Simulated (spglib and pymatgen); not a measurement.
Space group I4/mmm (No. 139); a = b = 3.907 Å, c = 12.008 Å, α = β = γ = 90.00°

```
atom  site  symmetry       x       y       z
----  ----  --------  ------  ------  ------
Sm      4e       4mm  0.0000  0.0000  0.3502
Cu      2a     4/mmm  0.0000  0.0000  0.0000
O       4d      -4m2  0.0000  0.5000  0.2500
O       4c      mmm.  0.0000  0.5000  0.0000
```

Question: How many optical modes are there at Γ, of which symmetry, and which show in IR and Raman spectra?

Answer: Point group 4/mmm, 7 atoms in the primitive cell, 21 modes. Γ = A1g + B1g + 2Eg + 4A2u + B2u + 5Eu. Acoustic: A2u + Eu. IR active: 3A2u + 4Eu. Raman active: A1g + B1g + 2Eg. Silent: B2u. (Labels as in phonopy's character tables, standard setting.)

Structure: Materials Project mp-4210, relaxed with DFT. By spglib and pymatgen, symprec 0.01 Å.
